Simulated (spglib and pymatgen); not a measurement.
The cell below is in an arbitrary setting: basis, origin, orientation and order of atoms are not standard.

```yaml
crystal:
  lattice:
    - [-2.41509, 5.73759, -3.22449]
    - [-4.67861, 2.56429, -1.99490]
    - [-5.06099, -0.59739, 2.72762]
  atoms:
    - { symbol: In, position: [0.66280, 0.85931, 0.61988] }
    - { symbol: Pd, position: [0.66280, 0.35931, 0.11988] }
    - { symbol: Pd, position: [0.66280, 0.85931, 0.11988] }
    - { symbol: Pd, position: [0.66280, 0.35931, 0.61988] }
```

Task: Determine the space group and list the independent atoms.

Result: Tetragonal, point group 4/mmm, Pearson symbol tP4; the primitive cell holds 4 atoms. Sites, in one of the equivalent choices of origin:

Space group P4/mmm (No. 123); a = 4.087 Å, b = 4.087 Å, c = 3.967 Å, α = 90.00°, β = 90.00°, γ = 90.00°

```json
[
 {"atom": "In", "site": "1a", "symmetry": "4/mmm", "x": "0.0000", "y": "0.0000", "z": "0.0000"},
 {"atom": "Pd", "site": "1c", "symmetry": "4/mmm", "x": "0.5000", "y": "0.5000", "z": "0.0000"},
 {"atom": "Pd", "site": "2e", "symmetry": "mmm.", "x": "0.0000", "y": "0.5000", "z": "0.5000"}
]
```

Coordinates from mp-510436 of the Materials Project (computed, not measured). Worked out with spglib and pymatgen to 0.01 Å.
